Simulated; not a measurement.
A set of cells, compared by their band gap.

Cell A: Ta2O5 (Pmmm), 7 atoms in the cell; this is a cell whose start was taken from, or built on, an entry of a structure database, and that this text hasn't matched to a measured one, k-point mesh 10×10×6 on the run's own vectors.
```xyz
7
Lattice="3.6920 0.0000 0.0000 0.0000 3.8843 0.0000 0.0000 0.0000 6.5258" Properties=species:S:1:pos:R:3 pbc="T T T"
Ta     1.8460     0.0000     3.2629
Ta     0.0000     0.0000     0.0000
O      1.8460     1.9422     3.2629
O      0.0000     0.0000     4.4354
O      0.0000     0.0000     2.0905
O      0.0000     1.9422     0.0000
O      1.8460     0.0000     0.0000
```

Cell B: Ta2O5 (Pmmn), 14 atoms in the cell; this is a cell whose start was taken from, or built on, an entry of a structure database, and that this text hasn't matched to a measured one, k-point mesh 10×10×4 on the run's own vectors.
```yaml
crystal:
  lattice:
    - [-3.86449, 0.00000, 0.00000]
    - [0.00000, 0.00000, -3.90856]
    - [0.00000, -13.10404, 0.00000]
  atoms:
    - { symbol: Ta, position: [0.00000, 0.96836, 0.85423] }
    - { symbol: Ta, position: [0.00000, 0.96836, 0.14577] }
    - { symbol: Ta, position: [0.50000, 0.03164, 0.64577] }
    - { symbol: Ta, position: [0.50000, 0.03164, 0.35423] }
    - { symbol: O, position: [0.50000, 0.99728, 0.81500] }
    - { symbol: O, position: [0.50000, 0.99728, 0.18500] }
    - { symbol: O, position: [0.00000, 0.00272, 0.68500] }
    - { symbol: O, position: [0.00000, 0.00272, 0.31500] }
    - { symbol: O, position: [0.00000, 0.49089, 0.14824] }
    - { symbol: O, position: [0.00000, 0.49089, 0.85176] }
    - { symbol: O, position: [0.50000, 0.50911, 0.35176] }
    - { symbol: O, position: [0.50000, 0.50911, 0.64824] }
    - { symbol: O, position: [0.50000, 0.00620, 0.50000] }
    - { symbol: O, position: [0.00000, 0.99380, 0.00000] }
```

Computed with an electronic-structure code (plane waves, PAW), the program's default PAW set, cutoff 500 eV. The structures are at rest with PBE; other levels are single points on them. Neutral cells; Fermi-Dirac smearing of at most 0.05 eV in the solids, energies taken to zero width. The lattices are those relaxed with PBE, so at other levels the solids can be strained. The structures are the rest points that the relaxations reached, not proven lowest. Spin-orbit coupling is left out. A dispersion term ran beside these levels; it doesn't touch the electrons. Gaps are highest filled to lowest empty Kohn-Sham level on the run's k-point mesh, states of defects and surfaces included; edges off the mesh make the true gap smaller, and under 0.08 eV counts as none; a gap is called direct where the least direct separation is within 0.02 eV of it.

Question: Predict the band gap (eV) of each cell with r2SCAN.

Answer: 
```json
[
 {"cell": "A", "r2SCAN": "0.61 (indirect)"},
 {"cell": "B", "r2SCAN": "2.83 (indirect)"}
]
```

With r2SCAN the value of B exceeds that of A by 2.22 eV.

The program is a code for electronic structure.
